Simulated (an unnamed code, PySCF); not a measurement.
Zn(SMe)(SiH3) (CH6SSiZn), SMILES C[S][Zn][SiH3]. Atoms are numbered in the order given.

```xyz
10

Zn     0.2779     0.1104     0.1364
S     -0.1887    -0.5405    -1.8915
C     -1.9589    -0.9519    -1.6690
H     -2.1090    -1.7579    -0.9356
H     -2.3359    -1.3050    -2.6395
H     -2.5552    -0.0758    -1.3743
Si     0.7699     0.8061     2.3290
H      0.1746    -0.1177     3.3444
H      0.2369     2.1753     2.6100
H      2.2450     0.8439     2.5750
```

The structure is a stationary point at ωB97X-D3(BJ)/def2-SVP. The structure was generated by enumeration; whether it is a known compound was not checked. One conformer was computed; it need not be the lowest.

Vertical ionisation energy (IE) and electron affinity (EA) in eV. Rows of orbital energies are one-electron estimates. Where ΔSCF, EOM or ADC give a negative EA the extra electron is unbound and the value depends on the basis.

```json
[
 {"level": "−ε(HOMO), −ε(LUMO), r2SCAN/def2-TZVP (PySCF)", "IE": "5.75", "EA": "1.78"},
 {"level": "−ε(HOMO), −ε(LUMO), PBE/def2-TZVP (PySCF)", "IE": "5.52", "EA": "1.98"},
 {"level": "ΔSCF, CAM-B3LYP/def2-SVPD (unnamed code), final states of multiplicity 2 and 2", "IE": "8.75", "EA": "-0.22"},
 {"level": "ΔSCF, PBE/def2-SVPD (unnamed code), final states of multiplicity 2 and 2", "IE": "?", "EA": "?"}
]
```

Complete the blanks. (The exact figures need the calculation; the answer reports its results.)


- ΔSCF, PBE/def2-SVPD (unnamed code), final states of multiplicity 2 and 2, IE: 8.62
- ΔSCF, PBE/def2-SVPD (unnamed code), final states of multiplicity 2 and 2, EA: -0.06

What vertical singlet–triplet gap does ΔSCF give with CAM-B3LYP/def2-SVPD (unnamed code) and with PBE/def2-SVPD (unnamed code)? (The exact figures need the calculation; the answer reports its results.)

4.32 and 4.01 eV (triplet above singlet where positive).
